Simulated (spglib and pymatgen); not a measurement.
Dy$_{5}$(MoO$_{6}$)$_{2}$ in C2/m

Space group C2/m (No. 12); a = 12.2311 Å, b = 5.7065 Å, c = 7.5099 Å, α = γ = 90.00°, β = 108.08°

| atom | site | symmetry | x | y | z |
|---|---|---|---|---|---|
| Dy | 4i | m | 0.3058 | 0.0000 | 0.6394 |
| Dy | 4i | m | 0.3149 | 0.0000 | 0.1785 |
| Dy | 2c | 2/m | 0.5000 | 0.5000 | 0.5000 |
| Mo | 4g | 2 | 0.0000 | 0.2169 | 0.0000 |
| O | 8j | 1 | 0.1635 | 0.2557 | 0.0828 |
| O | 8j | 1 | 0.1551 | 0.2525 | 0.5751 |
| O | 4i | m | 0.0008 | 0.0000 | 0.7951 |
| O | 4i | m | 0.0006 | 0.5000 | 0.1822 |

Problem. What layers does a cut along (001) meet, and what is the surface unit cell?

Solution. Surface mesh 5.707 Å × 6.748 Å, angle 115.0°, area 34.90 Å². The stacking repeats (up to a lateral shift) every 7.139 Å. Layers (atoms within 0.1 Å grouped), per mesh:

```
layer  height (Å)  atoms  gap to next (Å)
-----  ----------  -----  ---------------
1            0.00      O             0.18
2            0.18   O Dy             0.70
3            0.87     O2             0.59
4            1.46    Mo2             0.59
5            2.05     O2             0.70
6            2.75   Dy O             0.18
7            2.93      O             1.11
8            4.04     Dy             0.46
9            4.50     O2             0.54
10           5.03     Dy             0.54
11           5.57     O2             0.46
12           6.03     Dy             1.11
```

The structure is the DFT-relaxed one (GGA, GGA+U or r2SCAN) of Materials Project entry mp-1105361. (spglib and pymatgen; tolerance 0.01 Å.)
